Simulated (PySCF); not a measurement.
Gas-phase reaction: 4 SnCl3 + 2 F2 = SnF4 + 3 SnCl4

Computed with PySCF and rigid-rotor harmonic-oscillator thermochemistry at 1 bar. † marks an energy on the PBE0/def2-TZVP geometry and frequencies; other levels use their own. MP2 and CCSD(T) freeze the core. Open shells (unrestricted): SnCl3 (multiplicity 2); the rest are closed-shell singlets. Sn: scalar-relativistic def2 core potential, no spin-orbit coupling. SnCl3: computed as isolated molecules; such fragments, hydroxides, amides, oligomers or adducts are transient or little studied in the gas. MP2 isn't extrapolated to the basis-set limit. CCSD(T) isn't extrapolated to the basis-set limit.

```json
[
 {"level": "CCSD(T)/def2-SVP†", "ΔH°(298 K), kJ": "-1442"},
 {"level": "HF/def2-TZVP†", "ΔH°(298 K), kJ": "-1472"},
 {"level": "M06-2X/def2-TZVP†", "ΔH°(298 K), kJ": "___"},
 {"level": "MP2/def2-SVP†", "ΔH°(298 K), kJ": "-1540"},
 {"level": "MP2/def2-TZVPP†", "ΔH°(298 K), kJ": "___"},
 {"level": "PBE0/def2-TZVP", "ΔH°(298 K), kJ": "-1408"},
 {"level": "r2SCAN/def2-TZVP†", "ΔH°(298 K), kJ": "___"},
 {"level": "ωB97X-V/def2-TZVP†", "ΔH°(298 K), kJ": "___"}
]
```

Task: Some entries are withheld; supply them.

Result: 
- M06-2X/def2-TZVP†, ΔH°(298 K), kJ: -1489
- MP2/def2-TZVPP†, ΔH°(298 K), kJ: -1577
- r2SCAN/def2-TZVP†, ΔH°(298 K), kJ: -1412
- ωB97X-V/def2-TZVP†, ΔH°(298 K), kJ: -1501
